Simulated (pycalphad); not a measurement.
All values are pycalphad results on the COST 507 light-alloy database (1999) (1 atm), not direct measurements. These are 1990s assessments: newer ones move some temperatures and phases. Amounts are mole fractions of atoms.

**Question.** Give the equilibrium state of Al-12.04Sn (at.%) at 680 K.

**Answer.** FCC_A1, fraction 0.863, with 0.06 Sn at.%; LIQUID, fraction 0.137, with 87.6 Sn at.%.

**Question.** Give the equilibrium state of Al-12.04Sn (at.%) at 480 K.

**Answer.** 
```
T = 480.00 K, P = 101325 Pa, N = 1 mol of atoms
G = -16100 J/mol, H = 4746 J/mol, S = 43.43 J/(mol K)  (SER reference)
chemical potentials (J/mol): Al -14759, Sn -25903
phase             fraction      x(Al)      x(Sn)
FCC_A1              0.8787     1.0000   2.23e-05
BCT_A5              0.1213     0.0076     0.9924
```

FCC_A1 is fcc; BCT_A5 is bct (Sn).
